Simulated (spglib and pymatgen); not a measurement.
TbTlTe₂ structure problem

Space group R-3m, hexagonal axes (No. 166); a = 4.464 Å, b = 4.464 Å, c = 24.403 Å, α = 90.00°, β = 90.00°, γ = 120.00°

```json
[
 {"atom": "Tb", "site": "3a", "symmetry": "-3m", "x": "0.0000", "y": "0.0000", "z": "0.0000"},
 {"atom": "Tl", "site": "3b", "symmetry": "-3m", "x": "0.0000", "y": "0.0000", "z": "0.5000"},
 {"atom": "Te", "site": "6c", "symmetry": "3m", "x": "0.0000", "y": "0.0000", "z": "0.2619"}
]
```

Question: List the spots of the zero-order Laue zone for the beam along [001].

Answer: one of each Friedel pair, out to 0.78 1/Å (kinematic intensities, thin crystal, no double diffraction; above 0.5 % of the strongest):

```
hkl     g (1/Å)  d (Å)  I (%)
------  -------  -----  -----
2 -1 0    0.448  2.232    100
110       0.448  2.232    100
1 -2 0    0.448  2.232    100
300       0.776  1.289     35
3 -3 0    0.776  1.289     35
030       0.776  1.289     35
```

Structure: Materials Project mp-999121, relaxed with DFT. Worked out with spglib and pymatgen to 0.01 Å.
